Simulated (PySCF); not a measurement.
Gas-phase reaction: TiCl3OH + O ⇌ TiO2 + Cl2 + HCl

Energies from PySCF, thermal terms from the rigid-rotor harmonic-oscillator model, ideal gas at 1 bar. † marks an energy on the PBE0/def2-TZVP geometry and frequencies; other levels use their own. MP2 and CCSD(T) freeze the core. 6-31G* has spherical d functions here. Open shells (unrestricted): O (multiplicity 3); the rest are closed-shell singlets. Spin-orbit splitting is ignored; it lowers the true energy and changes the entropy of O. B3LYP is the form with VWN-RPA correlation. TiCl3OH: computed as isolated molecules; such fragments, hydroxides, amides, oligomers or adducts are transient or little studied in the gas. MP2 isn't extrapolated to the basis-set limit. CCSD(T) isn't extrapolated to the basis-set limit. Warning, large T1 diagnostic: TiCl3OH, TiO2 (CCSD(T)/def2-SVP†).

B3LYP/6-31G* gives ΔH°(298 K) = 278 kJ.

Q: What do CCSD(T)/def2-SVP†, MP2/def2-SVP†, PBE0/def2-TZVP give?

A: CCSD(T)/def2-SVP†: 313 kJ; MP2/def2-SVP†: 232 kJ; PBE0/def2-TZVP: 283 kJ. For scale, ΔH°(298 K) is 278 kJ at this level, 280 kJ at ωB97M-V/def2-TZVP†, and runs from 134 to 611 kJ over the 19 levels computed († marks an energy on the PBE0/def2-TZVP geometry).
